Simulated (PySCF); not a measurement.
Gas-phase reaction: N₂ + 2 H₃SiNH₂ ⇌ 2 H₂SiNH + 2 NH₂

Computed with PySCF (xtb for GFN2) and rigid-rotor harmonic-oscillator thermochemistry at 1 bar. † marks an energy on the PBE0/def2-TZVP geometry and frequencies; other levels use their own. Open shells (unrestricted): NH₂ (multiplicity 2); the rest are closed-shell singlets. GFN2 has no spin-polarisation term. B3LYP is the form with VWN-RPA correlation. H₃SiNH₂, H₂SiNH: computed as isolated molecules; such fragments, hydroxides, amides, oligomers or adducts are transient or little studied in the gas. The harmonic model lacks anharmonicity and excited electronic states, which grow with temperature; levels with a mode under 35 cm⁻¹ are left out. Internal rotation in H₃SiNH₂ is treated as a harmonic vibration of one conformer, which makes the entropy rough.

| level | ΔE electronic, kJ | ΔH°(298 K), kJ | ΔS°(298 K), J/K | ΔG°(1600 K), kJ |
|---|---|---|---|---|
| B3LYP/def2-TZVP† | 780 | 763 | 161 | 511 |
| GFN2-xTB | 608 | 594 | 167 | 333 |
| M06-2X/def2-TZVP† | 840 | 823 | 161 | 571 |
| PBE0/def2-SVP† | 819 | 802 | 161 | 550 |
| r2SCAN/def2-TZVP† | 769 | 752 | 161 | 500 |
ΔH° is lowest at GFN2-xTB and highest at M06-2X/def2-TZVP†. No reference value is set beside these.
